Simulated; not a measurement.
# A bimetallic surface: Mg on Al(100), three quarters in the top layer, both faces, part 3 of 5

Aim: core-level shifts, shell centres and work function of Mg on Al(100), three quarters in the top layer, both faces.

DFT, PBE, plane-wave PAW, default files, scalar-relativistic.

So far, work function, upper face (eV): step 2 (the clean face) 4.29; step 3 (relaxation) 3.82.

## (4) Bands by layer (continued)

A(k,E), middle over k along the path and E. Zero: Fermi level.

Ten even steps from '0' (0.01 eV⁻¹) to '9' (1.88 eV⁻¹), each cell a mean:
```
10233002241400001001200011221154101
32461121121100000101000011100171133
03121320425000000421010100001121330
22323214211100000100100000110009312
43621143040000000011002001100015244
43201341400000000030020000000121934
16124413200000000000210200001211431
53564132010000000005101010122111285
96412331001000000012011012220111039
22124300000011111000210121001110122
43451100000000000000400210111100214
74201010000000000000002001111003177
04000001000000000000051021110130440
01110100000000000000020200001202700
00400010100000000000104110122118000
00111000010000000000003022210291000
00040000001100000110010411013810000
00010100000011111100100211277100000
00004010100000000000000089840000000
00000101011000000000001121100000000
00000300000110001100010400000000000
00000040100001110000103000000000000
```
Columns: k along the path (Å⁻¹) from 0 to 3.75; rows upwards: E (eV) from -7.7 to 3.07.

Peaks of A(k,E) at the labelled points: for each region the eleven nearest the zero at most, each over 6 % of that point's highest, and the highest may be left out; weight and spread sum the levels within three half widths or 0.3 eV, so near peaks share levels. Peaks of the spectral function, the first 40 of 77 rows:

```
point  weight on  E (eV)  A (1/eV)  weight near the peak  rms spread of levels (eV)
    M      total   -2.36     4.291                 1.953                      0.002
    M      total   -0.86     6.226                 3.626                      0.124
    M      total    0.36     3.274                 3.588                      0.184
    M      total    0.74     4.913                 3.938                      0.224
    M      total    1.38     2.716                 1.349                      0.131
    M      total     2.5     4.302                 1.975                      0.054
    M        top   -2.36     0.761                 0.337                      0.003
    M        top   -0.86     1.859                 0.957                      0.099
    M        top    0.36     1.304                 1.375                       0.19
    M        top    0.76     1.841                 1.507                       0.23
    M        top    1.38     1.083                 0.538                      0.128
    M        top     2.5     1.658                 0.766                      0.055
    M     middle   -2.36     2.767                 1.278                          0
    M     middle   -1.12     2.071                 1.762                      0.157
    M     middle   -0.86     2.504                 1.709                      0.141
    M     middle    0.74     1.232                 0.923                      0.203
    M     middle    1.38     0.548                 0.272                      0.139
    M     middle     2.5     0.984                 0.442                      0.049
    Γ      total    -7.4     1.985                 0.927                          0
    Γ      total   -5.74     1.799                 0.864                      0.072
    Γ      total   -4.68     0.412                 0.157                      0.009
    Γ      total    -3.5     1.781                 0.816                      0.029
    Γ      total    -2.9     0.584                 0.209                      0.049
    Γ      total   -1.74     2.062                 1.027                      0.093
    Γ      total    1.08      2.02                 0.942                      0.043
    Γ      total    2.12     0.511                 0.188                      0.128
    Γ      total    2.82     1.928                  0.86                      0.051
    Γ        top    -7.4     0.765                 0.357                          0
    Γ        top   -5.74     0.639                 0.308                      0.078
    Γ        top   -4.68     0.174                 0.068                       0.01
    Γ        top    -3.5     0.754                 0.346                      0.031
    Γ        top    -2.9     0.271                 0.101                       0.05
    Γ        top   -1.74     0.804                 0.408                      0.103
    Γ        top    0.56     0.192                 0.063                      0.084
    Γ        top    1.08     0.823                 0.385                      0.048
    Γ        top    2.12     0.221                 0.087                      0.132
    Γ        top    2.82     0.766                 0.354                      0.056
    Γ     middle    -7.4     0.455                 0.212                          0
    Γ     middle   -5.74     0.519                 0.247                      0.056
    Γ     middle   -4.68     0.063                 0.022                          0
```

The DOS has structure finer than the step of the table below, so its rows give means over 1 eV, whole bins alone (the curve runs from -12.4 to 2.98 eV). Peaks (eV: height): total -1.4: 9.89, -0.7: 10.1, 1.3: 12.1, 2.8: 13.6; Al 3p -2.2: 5.68, -0.7: 5.85, 0.9: 6.20, 2.7: 5.62; Al 3s -0.8: 2.13, 1.1: 2.36, 1.9: 2.13, 2.8: 2.54; Mg 3s -1.4: 1.82, -0.8: 1.58, -0.3: 1.55, 0.3: 1.57.

* holds the states left over by the projection beside any projected weight of its own. Table of DOS by E, zero at the Fermi level; means over each step; values in states/eV/cell:

```csv
E (eV),total,Al 3p,Al 3s,Mg 3s,Mg 3p*
-11,0.112,0.0233,0.0829,0.00594,8.1e-5
-10,1.34,0.536,0.760,0.0445,0.00150
-9,2.34,1.25,0.974,0.107,0.00444
-8,2.78,1.61,1.05,0.104,0.00776
-7,4.18,2.42,1.45,0.295,0.0179
-6,4.08,2.48,1.34,0.232,0.0262
-5,5.82,3.43,1.73,0.593,0.0606
-4,5.57,3.57,1.34,0.576,0.0860
-3,7.17,4.55,1.55,0.893,0.179
-2,7.43,4.45,1.63,1.07,0.287
-1,8.70,5.00,1.73,1.37,0.591
0,8.45,4.45,1.59,1.41,0.995
1,10.0,5.05,1.83,1.26,1.88
2,9.65,4.42,1.59,0.917,2.73
```

This run's widths, added to any smearing of the DOS itself: Gaussian 0.15 eV, Lorentzian 0.05 eV. The intensity by binding energy, zero at the Fermi level; values in % of the maximum within 13 eV:

| binding energy (eV) | 21.2 eV | 60 eV | 250 eV | 1486.7 eV | 5950 eV |
| --- | --- | --- | --- | --- | --- |
| -1 | 0.593 | 0.593 | 0.606 | 0.613 | 0.613 |
| 0 | 43.3 | 43.5 | 43.6 | 43.9 | 43.8 |
| 1 | 76.7 | 79.1 | 77.8 | 77.3 | 76.9 |
| 2 | 75.0 | 73.7 | 77.1 | 78.2 | 78.0 |
| 3 | 76.9 | 81.0 | 81.6 | 79.6 | 78.7 |
| 4 | 52.5 | 53.3 | 55.8 | 56.4 | 56.4 |
| 5 | 62.6 | 57.8 | 63.0 | 69.3 | 70.9 |
| 6 | 48.7 | 43.4 | 50.9 | 58.1 | 60.5 |
| 7 | 53.0 | 45.5 | 53.4 | 61.7 | 64.3 |
| 8 | 32.0 | 26.4 | 32.6 | 39.4 | 41.7 |
| 9 | 26.0 | 19.5 | 24.7 | 31.8 | 34.2 |
| 10 | 19.3 | 12.3 | 17.2 | 25.2 | 27.9 |
| 11 | 0.519 | 0.348 | 0.460 | 0.656 | 0.725 |
| 12 | - | 0.121 | 0.147 | 0.184 | 0.197 |

Maxima picked by a test of local sharpness, so broad peaks and shoulders can be missing; peaks within 0.45 eV of a curve's cut are left out. Valence peaks, by row, the first 40 of 70 rows:

```
photon energy (eV)  binding energy (eV)  height (% of the maximum within 13 eV)  main shell  its share (%)
              21.2                 8.75                                   38.44       Al 3s          78.14
              21.2                 8.15                                   33.14       Al 3s          79.19
              21.2                 7.05                                   53.52       Al 3s          71.48
              21.2                  6.6                                   52.72       Al 3s          73.97
              21.2                 5.95                                   49.82       Al 3s          74.87
              21.2                 5.35                                   62.27       Al 3s          60.71
              21.2                  4.8                                   70.51       Al 3s          66.25
              21.2                  4.1                                   54.43       Al 3s          57.43
              21.2                  3.3                                   74.79       Al 3s          55.56
              21.2                    3                                   77.68       Al 3s          49.99
              21.2                 2.15                                    83.9       Al 3s          54.25
              21.2                 1.45                                     100       Al 3s          43.77
              21.2                 0.75                                   97.25       Al 3s          47.48
              21.2                  0.3                                   94.53       Al 3s          47.75
                60                 8.75                                   29.43       Al 3s          53.36
                60                 8.15                                   27.13       Al 3s          53.65
                60                 7.05                                   45.93       Al 3s          47.93
                60                  6.6                                   46.78       Al 3s          52.85
                60                 5.95                                   44.39       Al 3s          48.48
                60                  5.3                                   57.21       Al 3p          42.86
                60                  4.8                                   64.92       Al 3p          44.27
                60                  4.1                                   54.94       Al 3p          48.72
                60                 3.25                                   78.19       Al 3p           52.5
                60                    3                                   81.82       Al 3p          51.58
                60                  2.2                                   84.76       Al 3p          49.86
                60                 1.45                                     100       Al 3p          46.21
                60                 0.75                                   99.61       Al 3p          48.48
                60                 0.35                                   91.89       Al 3p          45.21
               250                 8.75                                   37.41       Al 3s          60.59
               250                  8.1                                   33.42       Al 3s          59.78
               250                 7.05                                   53.93       Al 3s          54.18
               250                  6.6                                   52.46       Al 3s          57.54
               250                    6                                    51.9       Al 3s          55.27
               250                  5.4                                   62.58       Al 3s          46.82
               250                  4.8                                   71.72       Al 3s          49.82
               250                  4.1                                   57.19       Al 3p          43.08
               250                  3.3                                   80.86       Al 3p          45.96
               250                    3                                   82.41       Al 3p          45.36
               250                 2.15                                   88.87       Al 3p          44.16
               250                 1.45                                   99.38       Al 3p          40.76
```

From the Fermi level. Table of planar mean, electrostatic potential by z:

```
z (Å)  planar mean, electrostatic potential (eV)
  0.0                                       3.83
  0.5                                       3.83
  1.0                                       3.83
  1.5                                       3.83
  2.0                                       3.83
  2.5                                       3.82
  3.0                                       3.82
  3.5                                       3.81
  4.0                                       3.76
  4.5                                       3.61
  5.0                                       3.17
  5.5                                       1.87
  6.0                                      -1.45
  6.5                                      -9.14
  7.0                                      -9.25
  7.5                                      -2.94
  8.0                                      -1.13
  8.5                                      -4.73
  9.0                                      -5.94
  9.5                                      -5.30
 10.0                                      -2.22
 10.5                                      -4.94
 11.0                                      -6.01
 11.5                                      -5.37
 12.0                                      -2.32
 12.5                                      -4.93
 13.0                                      -5.94
 13.5                                      -5.18
 14.0                                      -1.35
 14.5                                      -2.38
 15.0                                      -8.23
 15.5                                      -10.1
 16.0                                      -2.41
 16.5                                       1.53
 17.0                                       3.03
 17.5                                       3.57
 18.0                                       3.75
 18.5                                       3.80
 19.0                                       3.82
 19.5                                       3.82
 20.0                                       3.83
 20.5                                       3.83
 21.0                                       3.83
 21.5                                       3.83
```

The intensity has structure finer than the step of the table below, so its rows give means over 0.5 eV, whole bins alone (the curve runs from -12.4 to 1.38 eV). Peaks (eV: height): Mg L2,3 -5.22: 41.3, -1.43: 99.2; Al K-beta -0.72: 99.8; Al K-beta, E along x -2.12: 101; Al K-beta, E along y -2.12: 101; Al K-beta, E along z -3.02: 104, -1.32: 121.

Shapes are the site's partial DOS without matrix elements, which overweights lines from ligand s bands. Intensity against emission energy less the core level's binding energy, zero at the Fermi level; means over each step; values in % of the unpolarised maximum:

```csv
emission energy less the core level's binding energy (eV),"Mg L2,3",Al K-beta,"Al K-beta, E along x","Al K-beta, E along y","Al K-beta, E along z","Al L2,3"
-12.0,0.00109,1.24,1.26,1.26,1.22,0.0206
-11.5,0.00147,1.69,1.70,1.70,1.65,0.0333
-11.0,0.113,2.86,2.81,2.81,2.97,1.34
-10.5,2.35,7.05,6.97,6.97,7.22,28.2
-10.0,2.79,13.1,14.7,14.7,10.1,39.4
-9.5,2.18,18.5,21.1,21.1,13.3,34.0
-9.0,7.26,26.8,27.2,27.2,26.1,48.7
-8.5,8.64,33.6,33.9,33.9,32.9,58.1
-8.0,5.74,36.7,39.5,39.5,31.0,54.6
-7.5,10.1,41.7,42.9,42.9,39.4,53.6
-7.0,19.6,51.9,49.9,49.9,56.0,76.4
-6.5,15.3,53.0,51.6,51.6,55.7,71.9
-6.0,12.5,56.2,58.0,58.0,52.7,69.8
-5.5,30.0,64.3,61.2,61.2,70.5,73.5
-5.0,36.6,71.8,66.1,66.1,83.2,86.5
-4.5,30.9,74.6,72.3,72.3,79.3,83.1
-4.0,34.5,77.5,76.1,76.1,80.4,63.9
-3.5,47.5,91.1,90.5,90.5,92.3,78.4
-3.0,58.4,95.5,92.4,92.4,102,79.8
-2.5,53.0,93.7,93.7,93.7,93.4,71.6
-2.0,62.7,94.9,96.6,96.6,91.5,82.2
-1.5,89.8,96.9,88.4,88.4,114,84.6
-1.0,80.3,97.3,87.4,87.4,117,82.0
-0.5,83.0,94.0,91.4,91.4,97.9,98.5
0.0,41.2,51.4,49.8,49.8,50.8,46.7
0.5,0.428,14.4,13.6,13.6,14.6,0.555
1.0,0.0109,6.24,5.97,5.97,6.50,0.0530
```

Window up to 3.0 eV. Shell moments, by row:

```
element  shell  occupied states an atom  centre of occupied part (eV)  rms width of occupied part (eV)  centre up to the window's top (eV)  rms width up to the window's top (eV)
     Al     3s                    1.043                        -4.635                            2.916                              -3.027                                  3.729
     Al     3p                    2.265                        -3.811                            2.588                              -2.153                                  3.317
     Mg     3s                   0.9959                        -2.894                            2.261                              -1.382                                  2.765
     Mg    3p*                   0.2856                        -1.635                              1.6                               1.226                                   1.71
```

Shapes are the site's partial DOS without matrix elements, which overweights lines from ligand s bands. Emission peaks, by row:

```csv
line,energy (eV),height (%)
"Mg L2,3",-8.8,9.762
"Mg L2,3",-6.85,20.55
"Mg L2,3",-5.25,41.42
"Mg L2,3",-4.75,34.54
"Mg L2,3",-3,62.42
"Mg L2,3",-1.45,100
"Mg L2,3",-0.8,86.92
"Mg L2,3",-0.3,85.93
Al K-beta,-6.85,53.76
Al K-beta,-4.65,75.09
Al K-beta,-3.15,96.64
Al K-beta,-2.2,96.93
Al K-beta,-1.35,99.04
Al K-beta,-0.7,100
"Al K-beta, E along x",-6.9,51.15
"Al K-beta, E along x",-4.5,72.64
"Al K-beta, E along x",-3.25,94.39
"Al K-beta, E along x",-2.15,100.9
"Al K-beta, E along x",-0.6,95.95
"Al K-beta, E along y",-6.9,51.15
"Al K-beta, E along y",-4.5,72.64
"Al K-beta, E along y",-3.25,94.39
"Al K-beta, E along y",-2.15,100.9
"Al K-beta, E along y",-0.6,95.95
"Al K-beta, E along z",-8.55,33.38
"Al K-beta, E along z",-6.75,59.65
"Al K-beta, E along z",-5.05,84.04
"Al K-beta, E along z",-3,103.6
"Al K-beta, E along z",-1.3,121.1
"Al L2,3",-7,80.19
"Al L2,3",-5.4,80.46
"Al L2,3",-4.8,98.12
"Al L2,3",-3.3,88.14
"Al L2,3",-2.15,92.75
"Al L2,3",-1.5,92.35
"Al L2,3",-0.7,100
"Al L2,3",-0.35,99.77
```

Broadened DOS, unweighted empty DOS against E, zero at the Fermi level; read off at these points:

| E (eV) | broadened DOS, unweighted empty DOS (states/eV/cell) |
| --- | --- |
| -0.93 | 7.0e-5 |
| -0.72 | 0.00316 |
| -0.62 | 0.0155 |
| -0.42 | 0.204 |
| -0.33 | 0.554 |
| -0.12 | 2.35 |
| -0.03 | 3.77 |
| 0.17 | 6.35 |
| 0.38 | 7.43 |
| 0.47 | 7.69 |
| 0.68 | 8.64 |
| 0.78 | 9.37 |
| 0.97 | 10.7 |
| 1.07 | 11.0 |
| 1.27 | 10.6 |
| 1.48 | 9.55 |
| 1.57 | 9.19 |
| 1.77 | 9.25 |
| 1.88 | 9.52 |
| 2.08 | 10.0 |
| 2.17 | 10.2 |
| 2.38 | 10.6 |

The spectra weight each projected shell by its atomic cross section (Dirac–Hartree–Slater) and angular factor, for linear light with the analyser at 0° from the polarisation. Broadening, on top of any smearing of the DOS itself: a Gaussian of 0.15 eV and a Lorentzian of 0.05 eV plus 0 times the binding energy (full widths), Fermi edge at 77 K. Each atom is damped by exp[−depth/(λ cos θ)], θ = 60° from the normal, λ from the universal curve. Curves are cut 10 eV under the photon energy, above any shell that the free atom's threshold puts out of reach, or at the lower edge of the window: 11.2 eV at 21.2 eV, 12.4 eV at 60 eV, 12.4 eV at 250 eV, 12.4 eV at 1486.7 eV and 12.4 eV at 5950 eV. A star in tables and legends marks shells that hold the states left over by the projection (3.2 % of the filled ones), a stand-in for orbitals that the files don't project on. Dipole terms alone, which is rough above 3 keV; no background, satellites or final-state effects.

How the area divides among the shells (%):

| shell | 21.2 eV | 60 eV | 250 eV | 1486.7 eV | 5950 eV |
| --- | --- | --- | --- | --- | --- |
| Al 3s | 59.3 | 35.2 | 44.1 | 71.5 | 80.7 |
| Al 3p | 14.5 | 46.1 | 40.5 | 11.4 | 2.5 |
| Mg 3s | 25.5 | 16.4 | 14.2 | 16.9 | 16.7 |
| Mg 3p* | 0.7 | 2.3 | 1.1 | 0.2 | 0.0 |

Cross sections used, in Mb an electron:

| shell | 21.2 eV | 60 eV | 250 eV | 1486.7 eV | 5950 eV |
| --- | --- | --- | --- | --- | --- |
| Al 3s | 0.15 | 0.11 | 0.012 | 3.5e-4 | 1.0e-5 |
| Al 3p | 0.070 | 0.084 | 0.0061 | 4.0e-5 | 3.1e-7 |
| Mg 3s | 0.12 | 0.058 | 0.0069 | 1.8e-4 | 4.8e-6 |
| Mg 3p* | 0.039 | 0.035 | 0.0023 | 1.3e-5 | 9.1e-8 |

Regions along c: top from 12.5 to 19.4 Å, middle from 9.5 to 12.5 Å.

States with weight above 0.08 nearest the zero at M of the zone, within the window kept, -8.0 to 3.1 eV (levels that the program groups as degenerate share a row):

```csv
E (eV),"weight, total","weight, top","weight, middle"
-2.36,1.95,0.34,1.28
-1.40,0.36,0.15,0.05
-1.13,1.00,0.15,0.71
-0.87,1.64,0.64,0.36
-0.84,0.98,0.17,0.64
0.33,1.00,0.43,0.14
0.59,0.95,0.32,0.32
0.77,1.61,0.62,0.37
1.09,0.34,0.13,0.09
1.39,1.00,0.41,0.18
```

States with weight above 0.08 nearest the zero at Γ of the zone, within the window kept, -8.0 to 3.1 eV (levels that the program groups as degenerate share a row):

```csv
E (eV),"weight, total","weight, top","weight, middle"
-7.39,0.93,0.36,0.21
-5.74,0.82,0.29,0.24
-4.68,0.15,0.07,0.02
-3.50,0.81,0.34,0.12
-2.90,0.20,0.10,0.01
-1.74,0.94,0.36,0.21
0.53,0.10,0.05,0.00
1.07,0.92,0.37,0.16
2.12,0.16,0.07,0.01
2.81,0.83,0.34,0.08
```

States with weight above 0.08 nearest the zero at X of the zone, within the window kept, -8.0 to 3.1 eV (levels that the program groups as degenerate share a row):

```csv
E (eV),"weight, total","weight, top","weight, middle"
-2.01,0.50,0.20,0.10
-1.40,0.44,0.16,0.12
-1.40,0.82,0.28,0.26
-0.87,0.18,0.07,0.04
-0.42,0.50,0.20,0.11
0.53,0.44,0.19,0.06
0.77,0.18,0.08,0.03
1.09,0.83,0.37,0.09
1.47,0.50,0.22,0.05
2.12,0.40,0.15,0.11
```

The largest force component on a free atom is 0.049 eV/Å, a little over the usual target of 0.03 eV/Å. At the Fermi level the DOS is 8.56 states/eV a cell.

Measured cost of this study's runs, whether or not they are used above (PBE, cutoff 420 eV), all on 4 threads of AMD EPYC 9R45 (Zen 5), shared host:

| run | formula | atoms | k-mesh | wall time |
| --- | --- | --- | --- | --- |
| relaxation of atoms, fields at the nuclei and DOS | Al | 5 | 14×14×1 | 2.1 s |
| relaxation of atoms | Mg3Al7 | 20 | 6×6×1 | 13 s |
| SCF, states at listed k-points, fields at the nuclei and DOS | Mg3Al7 | 20 | 8×8×1 | 16 s |
| SCF and core-level binding energies | Mg3Al7 | 20 | 8×8×1 | 2 min |
| SCF and DOS | Mg3Al7 | 20 | 8×8×1 | 15 s |
| SCF and states at listed k-points | Mg3Al7 | 20 | 8×8×1 | 31 s |
| SCF and DOS (altered settings) | Mg3Al7 | 20 | 8×8×1 | 6.8 s |

(Continued in part 4 of 5.)

[Logs are printed without paths, hosts, clocks, repeated set-up lines and the standing remarks that a program may print on its own settings, such as how far it seeks lower states.]

[Hosts, paths, dates, database ids (printed as entryN), source tags and the programs' standing remarks are cut or masked in the printed files.]

[Maps of the electrostatic potential energy from the program leave out the sawtooth potential of an applied field or a dipole correction, so their vacuum need not be flat; work functions include it.]
